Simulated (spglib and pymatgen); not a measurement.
Space group I-42m (No. 121); a = b = 8.841 Å, c = 8.774 Å, α = β = γ = 90.00°

```json
[
 {"atom": "Ca", "site": "8i", "symmetry": "..m", "x": "0.3578", "y": "0.3578", "z": "0.3546"},
 {"atom": "Al", "site": "8g", "symmetry": ".2.", "x": "0.2472", "y": "0.5000", "z": "0.0000"},
 {"atom": "Si", "site": "4d", "symmetry": "-4..", "x": "0.0000", "y": "0.5000", "z": "0.2500"},
 {"atom": "H", "site": "8i", "symmetry": "..m", "x": "0.1862", "y": "0.1862", "z": "0.1599"},
 {"atom": "O", "site": "8i", "symmetry": "..m", "x": "0.3525", "y": "0.3525", "z": "0.0786"},
 {"atom": "O", "site": "16j", "symmetry": "1", "x": "0.0783", "y": "0.3699", "z": "0.3558"},
 {"atom": "O", "site": "8i", "symmetry": "..m", "x": "0.1153", "y": "0.1153", "z": "0.1176"}
]
```

Problem. Compute the powder pattern for Cu Kα radiation (λ = 1.54184 Å).

Solution. Simulated powder pattern, Cu Kα, λ = 1.54184 Å (kinematic, ideal powder, no thermal factors, no anomalous dispersion; the 30 strongest lines at most, above 1 %, up to 2θ = 90°):

| 2θ (°) | d (Å) | I/Imax (%) | hkl |
|---|---|---|---|
| 20.09 | 4.420 | 5.6 | (200) |
| 24.70 | 3.605 | 100 | (211) |
| 24.79 | 3.591 | 44 | (112) |
| 28.67 | 3.114 | 11 | (202) |
| 32.01 | 2.796 | 62 | (310) |
| 32.04 | 2.794 | 51 | (301) |
| 32.24 | 2.777 | 59 | (103) |
| 35.26 | 2.546 | 48 | (222) |
| 38.11 | 2.361 | 11 | (321) |
| 38.17 | 2.358 | 19 | (312) |
| 38.28 | 2.351 | 15 | (213) |
| 40.83 | 2.210 | 18 | (400) |
| 41.15 | 2.194 | 8.2 | (004) |
| 43.43 | 2.084 | 12 | (330) |
| 43.45 | 2.083 | 29 | (411) |
| 43.60 | 2.076 | 21 | (303) |
| 43.73 | 2.070 | 16 | (114) |
| 50.65 | 1.802 | 12 | (422) |
| 50.85 | 1.796 | 5.8 | (224) |
| 52.82 | 1.733 | 9.3 | (431)+(501) |
| 53.07 | 1.726 | 6.1 | (314) |
| 59.11 | 1.563 | 29 | (440) |
| 59.36 | 1.557 | 58 | (404) |
| 61.26 | 1.513 | 28 | (433) |
| 61.37 | 1.511 | 13 | (334) |
| 70.74 | 1.332 | 10 | (622) |
| 83.23 | 1.161 | 8.9 | (730) |
| 83.35 | 1.159 | 9.9 | (703) |
| 83.88 | 1.153 | 9.6 | (307) |
| 88.47 | 1.105 | 5.7 | (800) |

Coordinates from mp-1227593 of the Materials Project (computed, not measured). By spglib and pymatgen, symprec 0.01 Å.
